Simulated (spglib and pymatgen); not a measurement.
# BaHClO in Pnma

Space group Pnma (No. 62); a = 7.4810 Å, b = 4.4631 Å, c = 9.3815 Å, α = β = γ = 90.00°

```json
[
 {"atom": "Ba", "site": "4c", "symmetry": ".m.", "x": "0.1909", "y": "0.2500", "z": "0.1122"},
 {"atom": "H", "site": "4c", "symmetry": ".m.", "x": "0.2190", "y": "0.2500", "z": "0.4313"},
 {"atom": "Cl", "site": "4c", "symmetry": ".m.", "x": "0.0200", "y": "0.7500", "z": "0.3358"},
 {"atom": "O", "site": "4c", "symmetry": ".m.", "x": "0.3478", "y": "0.2500", "z": "0.4476"}
]
```

The cell is strained by -2 % along [100]; perpendicular directions and fractional coordinates are kept.

**Question.** Which space group has the crystal after this change?

**Answer.** Orthorhombic, point group mmm (order 8, from 8), Pearson symbol oP16. Geometry alone; nothing is said of energy. Sites in one of the equivalent settings:

Space group Pnma (No. 62); a = 7.3314 Å, b = 4.4631 Å, c = 9.3815 Å, α = β = γ = 90.00°

```json
[
 {"atom": "Ba", "site": "4c", "symmetry": ".m.", "x": "0.1909", "y": "0.2500", "z": "0.1122"},
 {"atom": "H", "site": "4c", "symmetry": ".m.", "x": "0.2190", "y": "0.2500", "z": "0.4313"},
 {"atom": "Cl", "site": "4c", "symmetry": ".m.", "x": "0.0200", "y": "0.7500", "z": "0.3358"},
 {"atom": "O", "site": "4c", "symmetry": ".m.", "x": "0.3478", "y": "0.2500", "z": "0.4476"}
]
```

Structure: Materials Project mp-24565, relaxed with DFT. Worked out with spglib and pymatgen to 0.01 Å.
